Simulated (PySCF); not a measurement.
Gas-phase reaction: 2 Si2H5 + 2 HCl ⇌ 2 SiH3Cl + Si2H6

Computed with PySCF and rigid-rotor harmonic-oscillator thermochemistry at 1 bar. † marks an energy on the PBE0/def2-TZVP geometry and frequencies; other levels use their own. MP2 and CCSD(T) freeze the core. 6-31G* has spherical d functions here. Open shells (unrestricted): Si2H5 (multiplicity 2); the rest are closed-shell singlets. Si2H5: computed as isolated molecules; such fragments, hydroxides, amides, oligomers or adducts are transient or little studied in the gas. MP2 isn't extrapolated to the basis-set limit; its ΔH°(298 K) is -453.4 kJ in def2-SVP and -480.9 kJ in def2-TZVPP. CCSD(T) isn't extrapolated to the basis-set limit; its ΔH°(298 K) is -438.3 kJ in def2-SVP and -459.4 kJ in def2-TZVPP. The harmonic model lacks anharmonicity and excited electronic states, which grow with temperature; levels with a mode under 35 cm⁻¹ are left out. Internal rotation in Si2H5, Si2H6 is treated as a harmonic vibration of one conformer, which makes the entropy rough.

| level | ΔE electronic, kJ | ΔH°(298 K), kJ | ΔS°(298 K), J/K | ΔG°(1400 K), kJ |
|---|---|---|---|---|
| BLYP/def2-TZVP† | -456 | -443 | -182 | -176 |
| CCSD(T)/def2-SVP† | -451 | -438 | -182 | -172 |
| HF/6-31G* | -448 | -432 | -181 | -166 |
| HF/def2-TZVP† | -442 | -429 | -182 | -162 |
| M06-2X/def2-TZVP† | -490 | -477 | -182 | -210 |
| MP2/def2-SVP† | -466 | -453 | -182 | -187 |
| MP2/def2-TZVPP† | -494 | -481 | -182 | -214 |
| PBE/def2-TZVP† | -447 | -434 | -182 | -167 |
| PBE0/def2-QZVP† | -455 | -442 | -182 | -175 |
| ωB97X-V/def2-TZVP† | -501 | -488 | -182 | -221 |
ΔH° is lowest at ωB97X-V/def2-TZVP† and highest at HF/def2-TZVP†. No reference value is set beside these.
